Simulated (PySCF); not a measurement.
Gas-phase reaction: GeF₄ + GeCl₂ = 2 GeF₂ + Cl₂

Computed with PySCF and rigid-rotor harmonic-oscillator thermochemistry at 1 bar. † marks an energy on the PBE0/def2-TZVP geometry and frequencies; other levels use their own. MP2 freezes the core. 6-31G* has spherical d functions here. All species are closed-shell singlets. Ge: all electrons, no relativistic terms. MP2 isn't extrapolated to the basis-set limit; its ΔH°(298 K) is 373.4 kJ in def2-SVP and 361.1 kJ in def2-TZVPP. The harmonic model lacks anharmonicity and excited electronic states, which grow with temperature; levels with a mode under 35 cm⁻¹ are left out.

| level | ΔE electronic, kJ | ΔH°(298 K), kJ | ΔS°(298 K), J/K | ΔG°(600 K), kJ |
|---|---|---|---|---|
| BLYP/def2-TZVP† | 243 | 237 | 166 | 138 |
| HF/6-31G* | 365 | 359 | 168 | 259 |
| MP2/def2-SVP† | 380 | 373 | 166 | 275 |
| PBE/def2-TZVP† | 282 | 275 | 166 | 177 |
| PBE0/def2-SVP† | 347 | 340 | 166 | 241 |
ΔH° is lowest at BLYP/def2-TZVP† and highest at MP2/def2-SVP†. No reference value is set beside these.
